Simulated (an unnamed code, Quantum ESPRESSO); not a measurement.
# 2H-WTe2 on 2H-MoTe2, AA' stacking: the dipole at a withheld member of a series

How the rows were computed: Quantum ESPRESSO 7.5, PBE, GBRV ultrasoft. Cell and atoms are relaxed without a field with a D3(BJ) correction and then held. Sawtooth field with dipole correction, 17 Å of vacuum in the starting cell, Fermi-Dirac smearing of 0.002 Ry; bands along a path at each field. The series steps the field along the normal.

| field along the normal | dipole (e Å) |
| --- | --- |
| 0 V/Å | 0.003 |
| 0.05 V/Å | 0.041 |
| 0.1 V/Å | 0.079 |
| 0.3 V/Å | 0.229 |
| 0.4 V/Å | 0.304 |

To predict: What is the dipole at 0.2 V/Å?

**Worked estimate.** The rows at 0.1 V/Å and 0.3 V/Å give a slope of (0.229 − (0.079))/(0.3 − (0.1)) = 0.75, so a straight line gives 0.154 e Å. A parabola through these and the row at 0.05 V/Å gives 0.154 e Å.

What the calculation gave: 0.154 e Å. The line misses by 0.000 and the parabola by 0.000 e Å. Both misses are under 5 % of the step from the nearer row.

Caveats: Ions are held; semilocal gaps are too small; in strong fields empty levels can belong to the vacuum; one stacking. The layers share one strained lattice. Members without a usable value, or on the other side of zero field or charge, are not listed.

Measured cost of this study's runs, whether or not they are used above (PBE, Te4MoW, 6 atoms), all on 4 MPI ranks of Arm Neoverse V2, shared host:

| program | run | k-mesh | cutoff | runs | wall time |
| --- | --- | --- | --- | --- | --- |
| Quantum ESPRESSO's pw.x | SCF | 12×12×1 | 40 Ry | 11 | 2.6 to 5.2 min each |
| Quantum ESPRESSO's pp.x | post-processing | – | – | 11 | 1.2 s each |
| Quantum ESPRESSO's pw.x | bands at fixed density | – | 40 Ry | 11 | 40 to 46 s each |

Each time is that of one step. Some steps read the files of earlier runs, which need not all be listed here.
